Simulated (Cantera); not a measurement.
Standard-state values (1 bar) from the NASA 1993 polynomials, evaluated with Cantera. Values are per mole of reaction as written; species without (g) are pure solids or liquids, kept so even where they would boil at 1 bar.

3 Li + NF3(g) ⇌ Li3N + 3 F(g)

```csv
T (K),ΔH° (kJ),ΔS° (J/K),ΔG° (kJ),log10 K,condensed phases
423,___,___,___,___,"Li(s), Li3N(s)"
523,198.3,176.3,106.1,-10.60,"Li(l), Li3N(s)"
623,199.3,177.9,88.4,-7.41,"Li(l), Li3N(s)"
723,___,___,___,___,"Li(l), Li3N(s)"
823,203.1,183.1,52.4,-3.32,"Li(l), Li3N(s)"
923,206.0,186.5,33.9,-1.92,"Li(l), Li3N(s)"
1023,___,___,___,___,"Li(l), Li3N(s)"
```

Task: What belongs in the gaps?

Result: 
- 423, ΔH° (kJ): 206.8
- 423, ΔS° (J/K): 195.0
- 423, ΔG° (kJ): 124.3
- 423, log10 K: -15.35
- 723, ΔH° (kJ): 200.8
- 723, ΔS° (J/K): 180.2
- 723, ΔG° (kJ): 70.5
- 723, log10 K: -5.09
- 1023, ΔH° (kJ): 209.7
- 1023, ΔS° (J/K): 190.2
- 1023, ΔG° (kJ): 15.1
- 1023, log10 K: -0.77
